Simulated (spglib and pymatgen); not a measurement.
```yaml
crystal:
  lattice:
    - [-1.92566, 1.92566, 6.13890]
    - [1.92566, -1.92566, 6.13890]
    - [1.92566, 1.92566, -6.13890]
  atoms:
    - { symbol: Sr, position: [0.35902, 0.35902, 0.00000] }
    - { symbol: Sr, position: [0.64098, 0.64098, 0.00000] }
    - { symbol: Cu, position: [0.00000, 0.00000, 0.00000] }
    - { symbol: O, position: [0.50000, 0.00000, 0.50000] }
    - { symbol: O, position: [0.00000, 0.50000, 0.50000] }
    - { symbol: O, position: [0.15599, 0.15599, 0.00000] }
    - { symbol: O, position: [0.84401, 0.84401, 0.00000] }
```

**Question.** Compute the reciprocal basis b1, b2, b3 (a_i·b_j = 2π δ_ij).

**Answer.** rows in 1/Å:
```
0.0000  1.6314  0.5118
1.6314  0.0000  0.5118
1.6314  1.6314  0.0000
```

Zone volume 2.724 Å⁻³.

**Question.** How many irreducible k-points remain of a Γ-centred 12×12×12 mesh, with time reversal?

**Answer.** 163 of 1728.

Structure: Materials Project mp-754322, relaxed with DFT. By spglib and pymatgen, symprec 0.01 Å.
